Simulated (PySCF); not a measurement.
Stepwise substitution at one centre (Ga N(CH3)2-I). Gas-phase values, no solvent. One relaxed conformer stands for each flexible species; it need not be the lowest. Strings in code marks are SMILES.

Method: PBE-D3(BJ)/def2-TZVP // PBE0-D3(BJ)/def2-SVP (PySCF). Delta-SCF ions had no search for a lower state. Excitations are Tamm–Dancoff values on a coarser integration grid. The basis has no diffuse functions, so Rydberg states are missing or too high.

| species | T1 excitation (TDA) (eV) | vertical ionisation energy (Delta-SCF) (eV) | LUMO (eV) | S1 excitation (TDA) (eV) |
|---|---|---|---|---|
| 0 of 3 N(CH3)2 replaced by I (`C[N](C)[Ga]([N](C)C)[N](C)C`) | 3.89 | – | -0.50 | 4.10 |
| 1 of 3 N(CH3)2 replaced by I (`C[N](C)[Ga]([I])[N](C)C` (C–N–Ga–I torsion -16°, I–Ga–N–C torsion 161°)) | 3.32 | 7.26 | -1.41 | 3.59 |
| 2 of 3 N(CH3)2 replaced by I | 2.99 | 8.10 | -2.41 | 3.27 |
| 3 of 3 N(CH3)2 replaced by I (`[I][Ga]([I])[I]`) | 3.20 | 8.96 | -3.31 | 3.48 |
